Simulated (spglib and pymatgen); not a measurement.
## ZrCuGe2: one structure

ZrCuGe₂: tetragonal, a = 3.7876 Å, b = 3.7876 Å, c = 9.1829 Å, α = 90.00°, β = 90.00°, γ = 90.00°.

Task: Give the spacings of the planes (3 -2 0) and (-1 2 2) and the angle between them.

Result: d(3 -2 0) = 1.050 Å, d(-1 2 2) = 1.589 Å, angle between normals 144.5°; both lie in the zone [-2 -3 2].

Task: Compute d for (1 -2 2) and (2 0 -1) and their interplanar angle.

Result: d(1 -2 2) = 1.589 Å, d(2 0 -1) = 1.855 Å, angle between normals 70.1°; both lie in the zone [254].

Task: Give the spacings of the planes (1 -1 3) and (-1 1 3) and the angle between them.

Result: d(1 -1 3) = 2.016 Å, d(-1 1 3) = 2.016 Å, angle between normals 97.6°; both lie in the zone [-1 -1 0].

Coordinates from mp-1095201 of the Materials Project (computed, not measured). (spglib and pymatgen; tolerance 0.01 Å.)
